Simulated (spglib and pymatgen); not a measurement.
Simulated powder pattern, Fe Kα, λ = 1.93735 Å (kinematic, ideal powder, no thermal factors, no anomalous dispersion; the 14 strongest lines at most, above 1 %, up to 2θ = 90°):

```tsv
2θ (°)	I/Imax (%)
19.00	5.1
26.99	2.5
33.22	3.3
38.54	33
43.31	2.8
47.69	100
51.78	20
55.65	62
59.35	9.2
62.91	7.2
66.37	14
69.73	5.8
82.61	33
88.88	7.4
```

Pick the candidate that matches the pattern.
A. Sm2Ge5Rh3, C2/c (No. 15), a = 11.6308 Å, b = 12.1849 Å, c = 5.9884 Å, α = γ = 90.00°, β = 119.44°
B. Er2(B2Rh3)3, P6/mmm (No. 191), a = b = 5.5517 Å, c = 8.5252 Å, α = β = 90.00°, γ = 120.00°
C. Er(BRh)4, P4₂/nmc, origin choice 1 (No. 137), a = b = 5.3363 Å, c = 7.4453 Å, α = β = γ = 90.00°
D. Er4Ge6Rh7, Im-3m (No. 229), a = b = c = 8.3013 Å, α = β = γ = 90.00°

D, Er4Ge6Rh7, Im-3m (No. 229), a = b = c = 8.3013 Å, α = β = γ = 90.00°

Other candidates: Er2(B2Rh3)3, DFT-relaxed, Materials Project mp-1225103; Er(BRh)4, DFT-relaxed, Materials Project mp-8408; Sm2Ge5Rh3, DFT-relaxed, Materials Project mp-1190112.

Coordinates from mp-1106353 of the Materials Project (computed, not measured). By spglib and pymatgen, symprec 0.01 Å.
